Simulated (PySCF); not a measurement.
Gas-phase reaction: TiOCl₂ + 2 H + 2 Cl ⇌ TiCl₄.H₂O

Method: PySCF energies plus ideal-gas RRHO corrections (1 bar). S°(298 K) at PBE0/def2-TZVP differs from the NASA 1993 table for TiOCl₂ (+10 J/mol/K); whether the harmonic model or the table's entry is off was not settled. † marks an energy on the PBE0/def2-TZVP geometry and frequencies; other levels use their own. MP2 and CCSD(T) freeze the core. Open shells (unrestricted): H (multiplicity 2), Cl (multiplicity 2, electronic degeneracy 6); the rest are closed-shell singlets. Spin-orbit splitting is ignored; it lowers the true energy and changes the entropy of Cl. B3LYP is the form with VWN-RPA correlation. Adducts (TiCl₄.H₂O) have no counterpoise correction, and HF, PBE, BLYP, B3LYP and PBE0 lack dispersion. TiCl₄.H₂O: computed as isolated molecules; such fragments, hydroxides, amides, oligomers or adducts are transient or little studied in the gas. MP2 isn't extrapolated to the basis-set limit; its ΔH°(298 K) is -983.7 kJ in def2-SVP and -1057.4 kJ in def2-TZVPP. CCSD(T) isn't extrapolated to the basis-set limit. The harmonic model lacks anharmonicity and excited electronic states, which grow with temperature; levels with a mode under 35 cm⁻¹ are left out. Soft modes under 120 cm⁻¹ make the harmonic entropy rough for TiOCl₂, TiCl₄.H₂O. Warning, large T1 diagnostic: TiCl₄.H₂O, TiOCl₂ (CCSD(T)/def2-SVP†).

```tsv
level	ΔE electronic, kJ	ΔH°(298 K), kJ	ΔS°(298 K), J/K	ΔG°(1600 K), kJ
B3LYP/def2-TZVP†	-1133	-1079	-471	-316
BLYP/def2-TZVP†	-1112	-1059	-471	-296
CCSD(T)/def2-SVP†	-1081	-1027	-471	-265
HF/def2-TZVP†	-902	-848	-471	-85
M06-2X/def2-TZVP†	-1194	-1140	-471	-378
MP2/def2-SVP†	-1037	-984	-471	-221
PBE/def2-TZVP†	-1158	-1105	-471	-342
PBE0/def2-TZVP	-1153	-1100	-471	-337
LDA/def2-TZVP†	-1353	-1299	-471	-537
ωB97M-V/def2-TZVP†	-1176	-1122	-471	-360
```
ΔH° is lowest at LDA/def2-TZVP† and highest at HF/def2-TZVP†. No reference value is set beside these.
